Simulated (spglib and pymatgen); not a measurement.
**CaCu3(SnO3)4: a form to analyse**

```cif
data_Ca2Cu6O24Sn8
_chemical_formula_sum 'Ca2 Cu6 Sn8 O24'
_space_group_name_H-M_alt 'Im-3'
_space_group_IT_number 204
_space_group_name_Hall '-I 2 2 3'
_cell_length_a 7.76668
_cell_length_b 7.76668
_cell_length_c 7.76668
_cell_angle_alpha 90.000
_cell_angle_beta 90.000
_cell_angle_gamma 90.000
loop_
_atom_site_label
_atom_site_type_symbol
_atom_site_symmetry_multiplicity
_atom_site_Wyckoff_symbol
_atom_site_fract_x
_atom_site_fract_y
_atom_site_fract_z
_atom_site_occupancy
Ca1 Ca 2 a 0.00000 0.00000 0.00000 1
Cu1 Cu 6 b 0.00000 0.00000 0.50000 1
Sn1 Sn 8 c 0.25000 0.25000 0.25000 1
O1 O 24 g 0.00000 0.30714 0.16958 1
```

Task: Treat the ions as point charges Ca +2, Cu +2, Sn +4, O -2: what are the Madelung potentials and the lattice sum per formula unit?

Result: Ewald energy -713.45 eV per CaCu3(SnO3)4 (-68838 kJ/mol). Potentials: Ca (2a) -20.15 V, Cu (6b) -25.44 V, Sn (8c) -41.87 V, O (24g) 23.50 V (zero of potential: the cell average). This is the point-charge term alone, without repulsion, polarisation or covalency.

Structure: Materials Project mp-18190, relaxed with DFT. (spglib and pymatgen; tolerance 0.01 Å.)
